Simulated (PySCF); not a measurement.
SMILES O=CCS (C₂H₄OS), singlet, B3LYP/def2-SVP optimised geometry.

```
8

O      1.41    -1.21    -0.88
C      0.74    -0.74     0.00
C     -0.78    -0.74     0.00
S     -1.41     0.99     0.00
H      1.20    -0.22     0.88
H     -1.16    -1.32    -0.85
H     -1.15    -1.17     0.94
H     -0.93     1.32    -1.22
```

Density from B3LYP/def2-TZVP run with PySCF at that geometry.

Minimum of the electron density along straight lines between bonded atoms, close to the bond critical point (lines longer than 1.1 times the sum of covalent radii, or with two minima, are not listed):

| bond | length / Å | ρ at the minimum / e bohr⁻³ | ∇²ρ there / e bohr⁻⁵ | position (fraction from the first atom) |
|---|---|---|---|---|
| O1–C2 | 1.204 | 0.427 | ? | 0.67 |
| C2–C3 | 1.513 | 0.263 | -0.69 | 0.51 |
| C3–S4 | 1.838 | 0.172 | -0.26 | 0.47 |
| C2–H5 | 1.122 | 0.273 | -0.95 | 0.65 |
| C3–H6 | 1.099 | 0.279 | -0.97 | 0.65 |
| C3–H7 | 1.102 | 0.274 | -0.93 | 0.65 |
| S4–H8 | 1.354 | ? | ? | 0.65 |

### Question
Some entries are withheld; supply them.

### Answer

- O1–C2, ∇²ρ there / e bohr⁻⁵: -0.05
- S4–H8, ρ at the minimum / e bohr⁻³: 0.214
- S4–H8, ∇²ρ there / e bohr⁻⁵: -0.61
